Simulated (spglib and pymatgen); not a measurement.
GdTl: cubic, a = 3.8136 Å, b = 3.8136 Å, c = 3.8136 Å, α = 90.00°, β = 90.00°, γ = 90.00°.

Q: Compute d for (1 1 -2) and (212) and their interplanar angle.

A: d(1 1 -2) = 1.557 Å, d(212) = 1.271 Å, angle between normals 97.8°; both lie in the zone [4 -6 -1].

Q: Compute d for (102) and (1 3 -1) and their interplanar angle.

A: d(102) = 1.705 Å, d(1 3 -1) = 1.150 Å, angle between normals 97.7°; both lie in the zone [-2 1 1].

Q: Compute d for (2 -1 2) and (-1 3 0) and their interplanar angle.

A: d(2 -1 2) = 1.271 Å, d(-1 3 0) = 1.206 Å, angle between normals 121.8°; both lie in the zone [-6 -2 5].

Structure: Materials Project mp-19966, relaxed with DFT. (spglib and pymatgen; tolerance 0.01 Å.)
